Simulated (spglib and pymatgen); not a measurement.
# Sr2InPt2: one structure

Space group C2/c (No. 15); a = 10.349 Å, b = 6.019 Å, c = 8.336 Å, α = 90.00°, β = 103.33°, γ = 90.00°

```tsv
atom	site	symmetry	x	y	z
Sr	8f	1	0.3522	0.1424	0.3530
In	4e	2	0.0000	0.1332	0.2500
Pt	8f	1	0.1374	0.1382	0.0022
```

Q: List the strongest reflections for Ag Kα radiation (λ = 0.560885 Å).

A: Simulated powder pattern, Ag Kα, λ = 0.560885 Å (kinematic, ideal powder, no thermal factors, no anomalous dispersion; the 30 strongest lines at most, above 1 %, up to 2θ = 30°):

| 2θ (°) | d (Å) | I/Imax (%) | hkl |
|---|---|---|---|
| 6.22 | 5.167 | 62 | (110) |
| 6.97 | 4.612 | 28 | (-1 1 1) |
| 7.77 | 4.141 | 41 | (111) |
| 7.93 | 4.056 | 29 | (002) |
| 10.65 | 3.021 | 20 | (112) |
| 11.28 | 2.853 | 29 | (202) |
| 11.41 | 2.822 | 34 | (021) |
| 12.19 | 2.642 | 53 | (-3 1 2) |
| 12.41 | 2.595 | 40 | (311) |
| 12.63 | 2.550 | 63 | (-2 2 1) |
| 12.77 | 2.521 | 72 | (-1 1 3) |
| 12.79 | 2.517 | 30 | (400) |
| 13.41 | 2.401 | 49 | (-4 0 2) |
| 13.53 | 2.381 | 100 | (221) |
| 14.09 | 2.287 | 14 | (113) |
| 14.49 | 2.223 | 17 | (-3 1 3) |
| 14.80 | 2.177 | 21 | (312) |
| 16.21 | 1.989 | 26 | (-2 2 3) |
| 16.38 | 1.968 | 24 | (-1 1 4) |
| 16.48 | 1.957 | 16 | (-5 1 1) |
| 18.43 | 1.751 | 14 | (-5 1 3) |
| 19.48 | 1.657 | 26 | (-3 3 2) |
| 21.48 | 1.505 | 19 | (040) |
| 21.58 | 1.498 | 16 | (115) |
| 21.61 | 1.496 | 36 | (-6 2 1) |
| 22.38 | 1.445 | 18 | (-1 3 4) |
| 22.77 | 1.420 | 18 | (513) |
| 24.80 | 1.306 | 16 | (225) |
| 25.41 | 1.275 | 15 | (-4 4 2) |
| 29.34 | 1.107 | 16 | (-2 2 7) |

The structure is the DFT-relaxed one (GGA, GGA+U or r2SCAN) of Materials Project entry mp-20393. By spglib and pymatgen, symprec 0.01 Å.
